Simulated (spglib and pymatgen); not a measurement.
# TmNiGe₂ structure problem

The cell below is in an arbitrary setting: basis, origin, orientation and order of atoms are not standard.

```yaml
crystal:
  lattice:
    - [-4.58298, -7.16632, -1.01917]
    - [-8.04335, -4.88556, -1.49586]
    - [0.12245, -0.64456, -3.97283]
  atoms:
    - { symbol: Ge, position: [0.63295, 0.94327, 0.18376] }
    - { symbol: Ge, position: [0.54573, 0.44327, 0.97737] }
    - { symbol: Ge, position: [0.97083, 0.44327, 0.26482] }
    - { symbol: Ge, position: [0.05805, 0.94327, 0.47121] }
    - { symbol: Ni, position: [0.69739, 0.44327, 0.40154] }
    - { symbol: Ni, position: [0.90639, 0.94327, 0.04704] }
    - { symbol: Tm, position: [0.26777, 0.44327, 0.61635] }
    - { symbol: Tm, position: [0.33601, 0.94327, 0.83223] }
```

Problem. What is the symmetry of this crystal? Give space group, standard cell and sites.

Solution. Orthorhombic, point group mmm, Pearson symbol oS16; the primitive cell holds 8 atoms. Sites, in one of the equivalent choices of origin:

Space group Cmcm (No. 63); a = 4.0266 Å, b = 16.6547 Å, c = 4.1717 Å, α = β = γ = 90.00°

| atom | site | symmetry | x | y | z |
|---|---|---|---|---|---|
| Tm | 4c | m2m | 0.0000 | 0.1079 | 0.7500 |
| Ni | 4c | m2m | 0.0000 | 0.6772 | 0.2500 |
| Ge | 4c | m2m | 0.0000 | 0.5405 | 0.2500 |
| Ge | 4c | m2m | 0.0000 | 0.2531 | 0.2500 |

Structure: Materials Project mp-1079976, relaxed with DFT. Worked out with spglib and pymatgen to 0.01 Å.
